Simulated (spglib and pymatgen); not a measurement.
Simulated powder pattern, Co Kα, λ = 1.79026 Å (kinematic, ideal powder, no thermal factors, no anomalous dispersion; the 14 strongest lines at most, above 1 %, up to 2θ = 90°):

| 2θ (°) | I/Imax (%) |
|---|---|
| 30.55 | 47 |
| 32.69 | 70 |
| 34.56 | 22 |
| 37.11 | 52 |
| 38.79 | 100 |
| 44.82 | 12 |
| 50.76 | 45 |
| 56.02 | 18 |
| 57.80 | 28 |
| 60.74 | 29 |
| 71.20 | 14 |
| 71.80 | 10 |
| 72.89 | 10 |
| 84.07 | 16 |

### Question
To which candidate does the pattern belong?
(A) Mg(ZnSb)2, P-3m1 (No. 164), a = b = 4.3368 Å, c = 7.2210 Å, α = β = 90.00°, γ = 120.00°
(B) K8Tl10Zn, P4/nnc, origin choice 1 (No. 126), a = b = 10.3360 Å, c = 13.8500 Å, α = β = γ = 90.00°
(C) Mg2ZnSb2, P3m1 (No. 156), a = b = 4.4372 Å, c = 7.2655 Å, α = β = 90.00°, γ = 120.00°
(D) Tl(ZnSb)2, I4cm (No. 108), a = b = 8.5243 Å, c = 7.4891 Å, α = β = γ = 90.00°

### Answer
D, Tl(ZnSb)2, I4cm (No. 108), a = b = 8.5243 Å, c = 7.4891 Å, α = β = γ = 90.00°

Other candidates: Mg2ZnSb2, DFT-relaxed, Materials Project mp-1222152; Mg(ZnSb)2, DFT-relaxed, Materials Project mp-1210585; K8Tl10Zn, DFT-relaxed, Materials Project mp-1204657.

The structure is the DFT-relaxed one (GGA, GGA+U or r2SCAN) of Materials Project entry mp-29740. Analysis: spglib and pymatgen, 0.01 Å.
